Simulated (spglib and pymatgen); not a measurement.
La3Al11: orthorhombic, a = 4.4208 Å, b = 10.1015 Å, c = 13.1282 Å, α = 90.00°, β = 90.00°, γ = 90.00°.

Q: Compute d for (123) and (3 -2 -1) and their interplanar angle.

A: d(123) = 2.648 Å, d(3 -2 -1) = 1.406 Å, angle between normals 68.8°; both lie in the zone [2 5 -4].

Q: Give the spacings of the planes (112) and (3 -2 0) and the angle between them.

A: d(112) = 3.447 Å, d(3 -2 0) = 1.415 Å, angle between normals 49.2°; both lie in the zone [4 6 -5].

Q: Give the spacings of the planes (320) and (-2 1 1) and the angle between them.

A: d(320) = 1.415 Å, d(-2 1 1) = 2.131 Å, angle between normals 150.0°; both lie in the zone [2 -3 7].

Structure: Materials Project mp-16505, relaxed with DFT. Analysis: spglib and pymatgen, 0.01 Å.
